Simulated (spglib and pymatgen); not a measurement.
**Hf₃AlAu₂ in Fd-3m**

Space group Fd-3m, origin choice 1 (No. 227); a = 12.3093 Å, b = 12.3093 Å, c = 12.3093 Å, α = 90.00°, β = 90.00°, γ = 90.00°

```json
[
 {"atom": "Hf", "site": "48f", "symmetry": "2.mm", "x": "0.0000", "y": "0.0000", "z": "0.3051"},
 {"atom": "Al", "site": "16c", "symmetry": ".-3m", "x": "0.1250", "y": "0.1250", "z": "0.1250"},
 {"atom": "Au", "site": "32e", "symmetry": ".3m", "x": "0.3387", "y": "0.3387", "z": "0.3387"}
]
```

Question: What layers does a cut along (001) meet, and what is the surface unit cell?

Answer: Surface mesh 8.704 Å × 8.704 Å, angle 90.0°, area 75.76 Å². The stacking repeats (up to a lateral shift) every 6.155 Å. Layers (atoms within 0.1 Å grouped), per mesh:

```json
[
 {"layer": "1", "height (Å)": "0.00", "atoms": "Hf", "gap to next (Å)": "0.41"},
 {"layer": "2", "height (Å)": "0.41", "atoms": "Au2", "gap to next (Å)": "0.45"},
 {"layer": "3", "height (Å)": "0.86", "atoms": "Al2", "gap to next (Å)": "0.45"},
 {"layer": "4", "height (Å)": "1.31", "atoms": "Au2", "gap to next (Å)": "0.41"},
 {"layer": "5", "height (Å)": "1.72", "atoms": "Hf", "gap to next (Å)": "0.68"},
 {"layer": "6", "height (Å)": "2.40", "atoms": "Hf4", "gap to next (Å)": "0.68"},
 {"layer": "7", "height (Å)": "3.08", "atoms": "Hf", "gap to next (Å)": "0.41"},
 {"layer": "8", "height (Å)": "3.49", "atoms": "Au2", "gap to next (Å)": "0.45"},
 {"layer": "9", "height (Å)": "3.94", "atoms": "Al2", "gap to next (Å)": "0.45"},
 {"layer": "10", "height (Å)": "4.38", "atoms": "Au2", "gap to next (Å)": "0.41"},
 {"layer": "11", "height (Å)": "4.80", "atoms": "Hf", "gap to next (Å)": "0.68"},
 {"layer": "12", "height (Å)": "5.48", "atoms": "Hf4", "gap to next (Å)": "0.68"}
]
```

Structure: Materials Project mp-1191450, relaxed with DFT. Analysis: spglib and pymatgen, 0.01 Å.
